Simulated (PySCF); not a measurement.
Gas-phase reaction: 2 PH2 + 4 OH → P2 + 4 H2O

Energies from PySCF (xtb for GFN2), thermal terms from the rigid-rotor harmonic-oscillator model, ideal gas at 1 bar. † marks an energy on the PBE0/def2-TZVP geometry and frequencies; other levels use their own. Open shells (unrestricted): PH2 (multiplicity 2), OH (multiplicity 2); the rest are closed-shell singlets. GFN2 has no spin-polarisation term. Spin-orbit splitting is ignored; it lowers the true energy and changes the entropy of OH. B3LYP is the form with VWN-RPA correlation. PH2: computed as isolated molecules; such fragments, hydroxides, amides, oligomers or adducts are transient or little studied in the gas.

B3LYP/def2-TZVP† gives ΔH°(298 K) = -1119 kJ.

What do PBE0/def2-SVP†, GFN2-xTB, PBE0/def2-TZVP give?

PBE0/def2-SVP†: -1103 kJ; GFN2-xTB: -1584 kJ; PBE0/def2-TZVP: -1127 kJ. For scale, ΔH°(298 K) is -1119 kJ at this level, -1174 kJ at ωB97M-V/def2-TZVP†, and runs from -1584 to -558 kJ over the 20 levels computed.
